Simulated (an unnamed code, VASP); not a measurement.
# Cross-check of Ge2W2SN4O (2H-WOS under WGe2N4, AB) between VASP and the unnamed code, part 2 of 2

Aim: how closely do two programs agree when they are given the same cell, functional and k mesh? Of the first pair: The structure shown is the start of the unnamed-code relaxation below; VASP solves that cell, so the two are compared at the walk's first step.

VASP 6.6.1 and the unnamed code.

So far: Starting point; the unnamed code: relaxation, LDA.

**3. VASP: single point, LDA, start cell, pair 1**

Level of this step: LDA, no spin polarisation; plane waves and PAW (S, W, O, N, Ge_d) (VASP).

The same cell, functional (in two slightly different forms), mesh and smearing now go to VASP, with its own data sets.

Lines of VASP's logs that name or quote its potential files are left out.

INCAR reads:

```
SYSTEM = Ge2W2SN4O
PREC = Accurate
ENCUT = 520
EDIFF = 1E-06
NELM = 120
ISMEAR = -1
SIGMA = 0.05
LREAL = .FALSE.
ALGO = Normal
GGA = CA
NBANDS = 46
LASPH = .TRUE.
LORBIT = 11
LWAVE = .FALSE.
LCHARG = .FALSE.
ISIF = 2
LDIPOL = .TRUE.
IDIPOL = 3
DIPOL = 0.5 0.5 0.511
LVHAR = .TRUE.
GGA_COMPAT = .FALSE.
EFERMI = MIDGAP
NELMDL = -8
KPAR = 2
```

POSCAR reads:

```
Ge2W2SN4O
1.0
    3.0364780000      0.0000000000      0.0000000000
   -1.5182390000      2.6296670000      0.0000000000
    0.0000000000      0.0000000000     57.8367320000
S W O N Ge
1 2 1 4 2
Direct
    0.3333332700      0.6666665399      0.3838391146
    0.0000000000      0.0000000000      0.4151715211
    0.3333332700      0.6666665399      0.5524943560
    0.3333332700      0.6666665399      0.4360931735
    0.3333332700      0.6666665399      0.4888278266
    0.6666667300      0.3333334601      0.5308039880
    0.6666667300      0.3333334601      0.5741847240
    0.3333332700      0.6666665399      0.6161608854
    0.6666667300      0.3333334601      0.4989902956
    0.6666667300      0.3333334601      0.6059984164
```

KPOINTS reads:

```
Automatic mesh
0
Gamma
12 12 1
0 0 0
```

PAW data sets: S, W, O, N and Ge_d (LDA family, release 64).

Run with:

```bash
$ mpirun -np 2 vasp_std
```

Numbers of over 12 decimals in the logs are rounded to 6 here.

Output:

```text
[banner, memory and clock lines left out]
running    2 mpi-ranks, on    1 nodes
 distrk:  each k-point on    1 cores,    2 groups
 distr:  one band on    1 cores,    1 groups

 POSCAR found type information on POSCAR S W O N Ge
 POSCAR found :  5 types and      10 ions
 LDA part: xc-table for (Slater(with rela. corr.)+CA(PZ))
 , standard interpolation
|                                                                             |
|           W    W    AA    RRRRR   N    N  II  N    N   GGGG   !!!           |
|           W    W   A  A   R    R  NN   N  II  NN   N  G    G  !!!           |
|           W    W  A    A  R    R  N N  N  II  N N  N  G       !!!           |
|           W WW W  AAAAAA  RRRRR   N  N N  II  N  N N  G  GGG   !            |
|           WW  WW  A    A  R   R   N   NN  II  N   NN  G    G                |
|           W    W  A    A  R    R  N    N  II  N    N   GGGG   !!!           |
|                                                                             |
|     One of the lattice vectors is very long (>50 A), but AMIN is rather     |
|     large. This can spoil convergence since charge sloshing might occur     |
|     along the long lattice vector. If problems with convergence are         |
|     observed, try to decrease AMIN to a smaller value (e.g. 0.01).          |
|     Note: This warning only applies if the self-consistency cycle is        |
|     used.                                                                   |
|                                                                             |

 POSCAR, INCAR and KPOINTS ok, starting setup
 FFT: planning ... GRIDC
 FFT: planning ... GRID_SOFT
 FFT: planning ... GRID
 WAVECAR not read
 entering main loop
       N       E                     dE             d eps       ncg     rms          rms(c)
DAV:   1     0.746287039698E+03    0.74629E+03   -0.31382E+04  2170   0.174E+03
DAV:   2     0.282142755163E+02   -0.71807E+03   -0.69704E+03  2302   0.469E+02
DAV:   3    -0.974201269040E+02   -0.12563E+03   -0.12412E+03  2454   0.175E+02
DAV:   4    -0.103975369903E+03   -0.65552E+01   -0.65046E+01  2352   0.527E+01
DAV:   5    -0.104190777161E+03   -0.21541E+00   -0.21467E+00  2648   0.787E+00
DAV:   6    -0.104196026589E+03   -0.52494E-02   -0.52452E-02  2704   0.112E+00
DAV:   7    -0.104196171778E+03   -0.14519E-03   -0.14514E-03  2672   0.159E-01
DAV:   8    -0.104196177513E+03   -0.57347E-05   -0.57332E-05  2640   0.291E-02    0.431E+01
DAV:   9    -0.924127076309E+02    0.11783E+02   -0.64595E+01  2826   0.472E+01    0.139E+01
DAV:  10    -0.918836656899E+02    0.52904E+00   -0.13125E+01  2300   0.164E+01    0.136E+01
DAV:  11    -0.913839153635E+02    0.49975E+00   -0.22649E+00  2252   0.798E+00    0.274E+00
DAV:  12    -0.913568615284E+02    0.27054E-01   -0.50045E-01  2304   0.331E+00    0.939E-01
DAV:  13    -0.913468874053E+02    0.99741E-02   -0.73086E-02  2210   0.146E+00    0.616E-01
DAV:  14    -0.913468131820E+02    0.74223E-04   -0.15995E-02  2208   0.570E-01    0.359E-01
[...]
DAV:  24    -0.913470528009E+02   -0.18997E-04   -0.31058E-07  1444   0.247E-03    0.120E-03
DAV:  25    -0.913470772900E+02   -0.24489E-04   -0.58222E-07  1470   0.283E-03    0.652E-04
DAV:  26    -0.913470844286E+02   -0.71386E-05   -0.12164E-07  1380   0.145E-03    0.597E-04
DAV:  27    -0.913470928326E+02   -0.84040E-05   -0.19575E-07  1454   0.121E-03    0.450E-04
DAV:  28    -0.913470955387E+02   -0.27061E-05   -0.52625E-08  1294   0.944E-04    0.153E-04
DAV:  29    -0.913470968158E+02   -0.12771E-05   -0.19469E-08  1222   0.555E-04    0.988E-05
DAV:  30    -0.913470982239E+02   -0.14081E-05   -0.36571E-08  1298   0.486E-04    0.757E-05
DAV:  31    -0.913470983649E+02   -0.14102E-06   -0.53498E-09  1174   0.385E-04
   1 F= -.91347098E+02 E0= -.91346524E+02  d E =-.114972E-02
```

From OUTCAR (step 3):

```text
ion  position               nearest neighbor table
   1  0.333  0.667  0.384-   2 2.52   2 2.52   2 2.52
   2  0.000  0.000  0.415-   4 2.13   4 2.13   4 2.13   1 2.52   1 2.52   1 2.52
   3  0.333  0.667  0.552-   6 2.16   7 2.16   6 2.16   7 2.16   6 2.16   7 2.16
   4  0.333  0.667  0.436-   2 2.13   2 2.13   2 2.13
   5  0.333  0.667  0.489-   9 1.85   9 1.85   9 1.85
   6  0.667  0.333  0.531-   9 1.84   3 2.16   3 2.16   3 2.16
   7  0.667  0.333  0.574-  10 1.84   3 2.16   3 2.16   3 2.16
   8  0.333  0.667  0.616-  10 1.85  10 1.85  10 1.85
   9  0.667  0.333  0.499-   6 1.84   5 1.85   5 1.85   5 1.85
  10  0.667  0.333  0.606-   7 1.84   8 1.85   8 1.85   8 1.85

  LATTYP: Found a hexagonal cell.
 ALAT       =     3.0364780000
 C/A-ratio  =    19.0473080984

 Subroutine GETGRP returns: Found  6 space group operations
 (whereof  6 operations were pure point group operations)

The static configuration has the point symmetry C_3v.

 Found     19 irreducible k-points:

   k-points           NKPTS =     19   k-points in BZ     NKDIM =     19   number of bands    NBANDS=     46

   dimension x,y,z NGX =    24 NGY =   24 NGZ =  432
   dimension x,y,z NGXF=    48 NGYF=   48 NGZF=  864

   ENCUT  =  520.0 eV  38.22 Ry    6.18 a.u.   5.65  5.65107.54*2*pi/ulx,y,z

   NELECT =      72.0000    total number of electrons

 k-points in reciprocal lattice and weights: Automatic mesh
   0.00000000  0.00000000  0.00000000       0.007
   0.08333333  0.00000000  0.00000000       0.042
   0.16666667  0.00000000  0.00000000       0.042
   0.25000000  0.00000000  0.00000000       0.042
   0.33333333  0.00000000  0.00000000       0.042
   0.41666667  0.00000000  0.00000000       0.042
   0.50000000  0.00000000  0.00000000       0.021
   0.08333333  0.08333333  0.00000000       0.042
   0.16666667  0.08333333  0.00000000       0.083
[...]
0.33333333  0.25000000  0.00000000       0.083
   0.33333333  0.33333333  0.00000000       0.014

 dipolmoment           0.000000      0.000000      0.077764 electrons x Angstroem

 average (electrostatic) potential at core
       1 -95.3231       2 -49.9588       3 -48.5827       4 -79.7575       5 -70.6636
       6 -70.4953       7 -70.4994       8 -70.6778       9 -82.7010      10 -82.7167

 E-fermi :  -1.7985

 k-point     1 :       0.0000    0.0000    0.0000
  band No.  band energies     occupation
    ...
     32      -4.3048      2.00000
     33      -4.3048      2.00000
     34      -3.8822      2.00000
     35      -2.9172      2.00000
     36      -2.0537      1.98795
     37      -0.6836      0.00000
     38      -0.6836      0.00000
     39      -0.3149      0.00000
     40      -0.3149      0.00000
     41       0.0606      0.00000
    ...

 k-point     2 :       0.0833    0.0000    0.0000
  band No.  band energies     occupation
    ...
     32      -4.5347      2.00000
     33      -4.3922      2.00000
     34      -3.7389      2.00000
     35      -3.0149      2.00000
     36      -1.9867      1.95471
     37      -0.9207      0.00000
     38      -0.7570      0.00000
     39      -0.4340      0.00000
     40      -0.1301      0.00000
     41       0.0650      0.00000
    ...

 k-point     3 :       0.1667    0.0000    0.0000
  band No.  band energies     occupation
    ...
     32      -4.8476      2.00000
     33      -4.5512      2.00000
     34      -3.7856      2.00000
     35      -3.4015      2.00000
     36      -2.2995      1.99991
     37      -1.3048      0.00010
     38      -0.8580      0.00000
     39      -0.3840      0.00000
     40       0.1756      0.00000
     41       0.2622      0.00000
    ...

  Total      -14.1801063    -14.1801053    -11.8302872      0.0000000     -0.0000000      0.0000000
  in kB      -49.1943727    -49.1943695    -41.0422565      0.0000000     -0.0000000      0.0000000
  external PRESSURE =     -46.4769996 kB  Pullay stress =       0.0000000 kB

  energy-cutoff  :      520.00
  volume of cell :      461.82
      direct lattice vectors                 reciprocal lattice vectors
     3.036478000  0.000000000  0.000000000     0.329328913  0.190138143  0.000000000
    -1.518239000  2.629667000  0.000000000     0.000000000  0.380276286  0.000000000
     0.000000000  0.000000000 57.836732000     0.000000000  0.000000000  0.017290050

 POSITION                                       TOTAL-FORCE (eV/Angst)
 -----------------------------------------------------------------------------------
      0.00000      1.75311     22.20000         0.000000     -0.000000      3.626853
      0.00000      0.00000     24.01216        -0.000000     -0.000000     -1.609628
      0.00000      1.75311     31.95447        -0.000000     -0.000000     -0.000313
      0.00000      1.75311     25.22220        -0.000000      0.000000     -2.047271
      0.00000      1.75311     28.27220        -0.000000     -0.000000      0.174322
      1.51824      0.87656     30.69997         0.000000     -0.000000      1.870020
      1.51824      0.87656     33.20897         0.000000     -0.000000     -1.854896
      0.00000      1.75311     35.63673         0.000000      0.000000     -0.130491
      1.51824      0.87656     28.85997        -0.000000     -0.000000     -0.480534
      1.51824      0.87656     35.04897        -0.000000     -0.000000      0.451936
 -----------------------------------------------------------------------------------
    total drift:                                0.000001      0.000130      0.000713

  FREE ENERGIE OF THE ION-ELECTRON SYSTEM (eV)
  ---------------------------------------------------
  free  energy   TOTEN  =       -91.3470983649 eV

  energy  without entropy=      -91.3459486454  energy(sigma->0) =      -91.34652351

 vacuum level on the upper side and lower side of the slab         3.941         2.179

 total charge
# of ion       s       p       d       tot
------------------------------------------
    1        1.369   2.274   0.000   3.642
    2        0.514   0.655   4.021   5.191
    3        0.547   0.748   4.131   5.427
    4        1.566   3.337   0.000   4.903
    5        1.227   2.506   0.000   3.733
    6        1.221   2.470   0.000   3.691
    7        1.221   2.470   0.000   3.691
    8        1.226   2.508   0.000   3.734
    9        1.030   1.383  10.353  12.766
   10        1.030   1.383  10.353  12.766
--------------------------------------------------
tot         10.952  19.733  28.858  59.544

[... 3 further parts left out ...]
```

This run has no spin polarisation, so a moment on W, if there is one, isn't seen. The data set W keeps the semicore shell frozen, which is cheaper and a little less accurate.

**4. Differences**

Known differences besides the potentials themselves: the two LDA forms differ slightly; the unnamed code cuts the interaction across the vacuum, VASP repeats the sheet with a dipole correction (LDIPOL); the data sets hold 88 valence electrons in the unnamed code (on its default PAW (the set named soft_2) files) and 72 in VASP; the cutoff is 420 eV in the unnamed code and 520 eV in VASP; VASP's log shows a relativistic correction to its local exchange, the unnamed code's none. Total energies have different zeros and are not compared.

Forces (eV/Å; atoms numbered as in POSCAR):

| atom | unnamed code x, y, z | VASP x, y, z |
| --- | --- | --- |
| S1 | 0.000, 0.000, 3.582 | 0.000, 0.000, 3.627 |
| W2 | 0.000, 0.000, -1.525 | 0.000, 0.000, -1.610 |
| W3 | 0.000, 0.000, 0.000 | 0.000, 0.000, 0.000 |
| O4 | 0.000, 0.000, -2.087 | 0.000, 0.000, -2.047 |
| N5 | 0.000, 0.000, 0.221 | 0.000, 0.000, 0.174 |
| N6 | 0.000, 0.000, 1.823 | 0.000, 0.000, 1.870 |
| N7 | 0.000, 0.000, -1.811 | 0.000, 0.000, -1.855 |
| N8 | 0.000, 0.000, -0.181 | 0.000, 0.000, -0.130 |
| Ge9 | 0.000, 0.000, -0.455 | 0.000, 0.000, -0.481 |
| Ge10 | 0.000, 0.000, 0.433 | 0.000, 0.000, 0.452 |

The forces differ by 26 meV/Å r.m.s., which is 2.7 % of the r.m.s. force of 0.955 eV/Å (both taken over all components). Where the cell holds vacuum, a pressure given here is an average over it and none of the material.

**5. The unnamed code: relaxation, LDA**

This run makes the geometry at which the two programs are then compared.

The structure compared here is the end of the unnamed-code relaxation.

This is the run of step 2 again, met here at its other cell.

**6. VASP: single point, LDA, relaxed cell, pair 2**

The same cell, functional (in two slightly different forms), mesh and smearing now go to VASP, with its own data sets.

INCAR is that of step 3.

POSCAR reads:

```
Ge2W2SN4O
1.0
    2.9629942324      0.0000000000      0.0000000000
   -1.4814971162      2.5660282766      0.0000000000
    0.0000000000      0.0000000000     57.8367324425
S W O N Ge
1 2 1 4 2
Direct
    0.3333333333      0.6666666667      0.3858647291
    0.0000000000      0.0000000000      0.4138910355
    0.3333333333      0.6666666667      0.5527402410
    0.3333333333      0.6666666667      0.4336277032
    0.3333333333      0.6666666667      0.4891628218
    0.6666666667      0.3333333333      0.5318065098
    0.6666666667      0.3333333333      0.5736742416
    0.3333333333      0.6666666667      0.6163186545
    0.6666666667      0.3333333333      0.4997151548
    0.6666666667      0.3333333333      0.6057631811
```

KPOINTS is that of step 3.

Run with:

```bash
$ mpirun -np 2 vasp_std
```

Output:

```text
[banner, memory and clock lines left out]
running    2 mpi-ranks, on    1 nodes
[...]
LDA part: xc-table for (Slater(with rela. corr.)+CA(PZ))
 , standard interpolation
 [... a notice as in an earlier step ...]

 POSCAR, INCAR and KPOINTS ok, starting setup
[...]
entering main loop
       N       E                     dE             d eps       ncg     rms          rms(c)
DAV:   1     0.758586606879E+03    0.75859E+03   -0.31893E+04  2236   0.179E+03
DAV:   2     0.246541230932E+02   -0.73393E+03   -0.70754E+03  2314   0.486E+02
DAV:   3    -0.982292382741E+02   -0.12288E+03   -0.12179E+03  2402   0.175E+02
DAV:   4    -0.104478182910E+03   -0.62489E+01   -0.62016E+01  2336   0.526E+01
[...]
DAV:  28    -0.922198526731E+02   -0.26159E-05   -0.54697E-08  1286   0.106E-03    0.261E-04
DAV:  29    -0.922198543132E+02   -0.16401E-05   -0.26088E-08  1224   0.750E-04    0.104E-04
DAV:  30    -0.922198549554E+02   -0.64221E-06   -0.12130E-08  1160   0.478E-04
   1 F= -.92219855E+02 E0= -.92219813E+02  d E =-.830710E-04
```

From OUTCAR (step 6):

```text
  Total        0.6787591      0.6787591      0.6363232      0.0000000     -0.0000000     -0.0000000
  in kB        2.4730351      2.4730351      2.3184213      0.0000000     -0.0000000     -0.0000000
  external PRESSURE =       2.4214971 kB  Pullay stress =       0.0000000 kB

 POSITION                                       TOTAL-FORCE (eV/Angst)
 -----------------------------------------------------------------------------------
     -0.00000      1.71069     22.31716         0.000000     -0.000000     -0.014480
      0.00000      0.00000     23.93811         0.000000     -0.000000     -0.122784
     -0.00000      1.71069     31.96869         0.000000     -0.000000      0.000041
     -0.00000      1.71069     25.07961         0.000000     -0.000000      0.137249
     -0.00000      1.71069     28.29158         0.000000     -0.000000     -0.057287
      1.48150      0.85534     30.75795        -0.000000     -0.000000     -0.028266
      1.48150      0.85534     33.17944        -0.000000      0.000000      0.029210
     -0.00000      1.71069     35.64586         0.000000      0.000000      0.058883
      1.48150      0.85534     28.90189        -0.000000     -0.000000     -0.015167
      1.48150      0.85534     35.03536        -0.000000     -0.000000      0.012602
 -----------------------------------------------------------------------------------
    total drift:                               -0.000000      0.000000     -0.001353

  FREE ENERGIE OF THE ION-ELECTRON SYSTEM (eV)
  ---------------------------------------------------
  free  energy   TOTEN  =       -92.2198549554 eV

  energy  without entropy=      -92.2197718844  energy(sigma->0) =      -92.21981342

[... 1 part as in an earlier step ...]

[... 2 further parts left out ...]
[key lines of the parts left out:]
E-fermi :  -1.3262
```

**7. Differences**

What differs besides the data sets and the points named for the pairs above, as far as they apply: the data sets hold 88 valence electrons in the unnamed code (on its default PAW (the set named soft_2) files) and 72 in VASP. Total energies have different zeros and are not compared.

Compared:

| quantity | unnamed code | VASP | difference |
| --- | --- | --- | --- |
| gap on the k mesh (eV) | 0.678 | 0.617 | +0.061 |

Forces (eV/Å; atoms numbered as in POSCAR):

| atom | unnamed code x, y, z | VASP x, y, z |
| --- | --- | --- |
| S1 | 0.000, 0.000, -0.001 | 0.000, 0.000, -0.014 |
| W2 | 0.000, 0.000, 0.000 | 0.000, 0.000, -0.123 |
| W3 | 0.000, 0.000, 0.000 | 0.000, 0.000, 0.000 |
| O4 | 0.000, 0.000, 0.001 | 0.000, 0.000, 0.137 |
| N5 | 0.000, 0.000, 0.000 | 0.000, 0.000, -0.057 |
| N6 | 0.000, 0.000, -0.002 | 0.000, 0.000, -0.028 |
| N7 | 0.000, 0.000, 0.003 | 0.000, 0.000, 0.029 |
| N8 | 0.000, 0.000, 0.000 | 0.000, 0.000, 0.059 |
| Ge9 | 0.000, 0.000, 0.000 | 0.000, 0.000, -0.015 |
| Ge10 | 0.000, 0.000, 0.000 | 0.000, 0.000, 0.013 |

The forces differ by 38 meV/Å r.m.s., where the r.m.s. force is 0.001 eV/Å in the unnamed code and 0.038 eV/Å in VASP: the atoms lie near their places of rest in the unnamed code, so a percentage would say little (all taken over all components). A gap on the mesh is an upper bound, since the band edges may lie between its points; neither run holds spin-orbit coupling, which can move the band edges of a compound of W. Where the cell holds vacuum, a pressure given here is an average over it and none of the material.

**8. What came out**

| Item | Value |
| --- | --- |
| r.m.s. force difference (single point, LDA, start cell, pair 1) | 2.7 % of the r.m.s. force |
| r.m.s. force difference (single point, LDA, relaxed cell, pair 2) | 38 meV/Å |
| difference in gap on the k mesh (single point, LDA, relaxed cell, pair 2) | 0.061 eV |

**Reading.** The r.m.s. force difference is 38 meV/Å (single point, LDA, relaxed cell, pair 2), beyond the 12 meV/Å picked in this series as the mark of a large difference. The data sets hold unlike numbers of valence electrons (88 in the unnamed code and 72 in VASP), so part of the differences may come from the potentials. What causes the difference of the single point, LDA, relaxed cell, pair 2 pair stays open here. Such differences can come from data sets, numerical settings and the points named under the comparisons, not from the functional's error against experiment.

[Lines on the potential files, build, host, timing and source positions are cut from VASP's logs without a mark.]

[Logs are printed without paths, hosts, clocks, repeated set-up lines and the standing remarks that a program may print on its own settings, such as how far it seeks lower states.]

[Hosts, paths, dates, database ids (printed as entryN), source tags and the programs' standing remarks are cut or masked in the printed files.]

[VASP runs that did not converge can be left out without a line of their own.]
